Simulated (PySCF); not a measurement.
Gas-phase reaction: H2Se + 3 SeF6 = 4 SeF4 + 2 HF

Method: PySCF energies (xtb for GFN2) plus ideal-gas RRHO corrections (1 bar). † marks an energy on the PBE0/def2-TZVP geometry and frequencies; other levels use their own. 6-31G* has spherical d functions here. All species are closed-shell singlets. Se: all electrons, no relativistic terms. Warning, point group unlike the PBE0 one: SeF4 (GFN2-xTB).

| level | ΔH°(298 K), kJ |
|---|---|
| BLYP/def2-TZVP† | ? |
| GFN2-xTB | -261 |
| HF/6-31G* | ? |
| HF/def2-TZVP† | ? |
| PBE0/def2-QZVP† | -248 |
| PBE0/def2-TZVP | -217 |

**Question.** Fill in the missing entries.

**Answer.** 
- BLYP/def2-TZVP†, ΔH°(298 K), kJ: -443
- HF/6-31G*, ΔH°(298 K), kJ: -145
- HF/def2-TZVP†, ΔH°(298 K), kJ: -117
